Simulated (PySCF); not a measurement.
Gas-phase reaction: 2 (CH3)2Si + C2H6 ⇌ 2 CH3SiH3 + C4H6 (butadiene)

Method: PySCF energies plus ideal-gas RRHO corrections (1 bar). † marks an energy on the PBE0/def2-TZVP geometry and frequencies; other levels use their own. CCSD(T) freezes the core. 6-31G* has spherical d functions here. All species are closed-shell singlets. B3LYP is the form with VWN-RPA correlation. No R ln 2 is added for the mirror-image form of (CH3)2Si. (CH3)2Si: computed as isolated molecules; such fragments, hydroxides, amides, oligomers or adducts are transient or little studied in the gas. CCSD(T) isn't extrapolated to the basis-set limit; its ΔH°(298 K) is -159.1 kJ in def2-SVP and -149.6 kJ in def2-TZVPP. The harmonic model lacks anharmonicity and excited electronic states, which grow with temperature; levels with a mode under 35 cm⁻¹ are left out. Internal rotation in (CH3)2Si, C2H6, CH3SiH3, C4H6 (butadiene) is treated as a harmonic vibration of one conformer, which makes the entropy rough.

ΔH° and ΔS° at 298 K: B3LYP/6-31G* -143 kJ, -40 J/K; B3LYP/def2-TZVP† -162 kJ, -34 J/K; CCSD(T)/def2-TZVPP† -150 kJ, -34 J/K.

**Question.** With the heat capacities included, give log10 K (1 bar) at 600, 1000, 1400, 1800, 2500 K from B3LYP/6-31G*, B3LYP/def2-TZVP†, CCSD(T)/def2-TZVPP†.

**Answer.** 
```csv
T (K),B3LYP/6-31G*,B3LYP/def2-TZVP†,CCSD(T)/def2-TZVPP†
600,10.4,12.3,11.2
1000,5.5,6.7,6.0
1400,3.4,4.4,3.9
1800,2.3,3.1,2.7
2500,1.3,1.9,1.6
```
